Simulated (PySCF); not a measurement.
Gas-phase reaction: SnO₂ + 3 F₂ ⇌ SnF₂ + 2 F₂O

Computed with PySCF (xtb for GFN2) and rigid-rotor harmonic-oscillator thermochemistry at 1 bar. † marks an energy on the PBE0/def2-TZVP geometry and frequencies; other levels use their own. MP2 freezes the core. All species are closed-shell singlets. Sn: scalar-relativistic def2 core potential, no spin-orbit coupling. SnO₂: computed as isolated molecules; such fragments, hydroxides, amides, oligomers or adducts are transient or little studied in the gas. MP2 isn't extrapolated to the basis-set limit.

| level | ΔH°(298 K), kJ |
|---|---|
| GFN2-xTB | … |
| HF/def2-TZVP† | -617 |
| MP2/def2-TZVPP† | -467 |
| PBE0/def2-QZVP† | … |
| ωB97M-V/def2-TZVP† | -567 |

Question: Some entries are withheld; supply them.

Answer: 
- GFN2-xTB, ΔH°(298 K), kJ: -520
- PBE0/def2-QZVP†, ΔH°(298 K), kJ: -558
